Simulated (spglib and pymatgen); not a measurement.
**VCoB3: a form to analyse**

VCoB$_{3}$: orthorhombic, a = 2.9926 Å, b = 17.3906 Å, c = 2.9658 Å, α = 90.00°, β = 90.00°, γ = 90.00°.

Task: Compute d for (1 -1 2) and (3 -1 0) and their interplanar angle.

Result: d(1 -1 2) = 1.325 Å, d(3 -1 0) = 0.996 Å, angle between normals 63.5°; both lie in the zone [131].

Task: Compute d for (3 -1 0) and (-1 1 2) and their interplanar angle.

Result: d(3 -1 0) = 0.996 Å, d(-1 1 2) = 1.325 Å, angle between normals 116.5°; both lie in the zone [-1 -3 1].

Task: Compute d for (1 1 -1) and (1 -2 3) and their interplanar angle.

Result: d(1 1 -1) = 2.091 Å, d(1 -2 3) = 0.933 Å, angle between normals 117.4°; both lie in the zone [1 -4 -3].

The structure is the DFT-relaxed one (GGA, GGA+U or r2SCAN) of Materials Project entry mp-10057. Analysis: spglib and pymatgen, 0.01 Å.
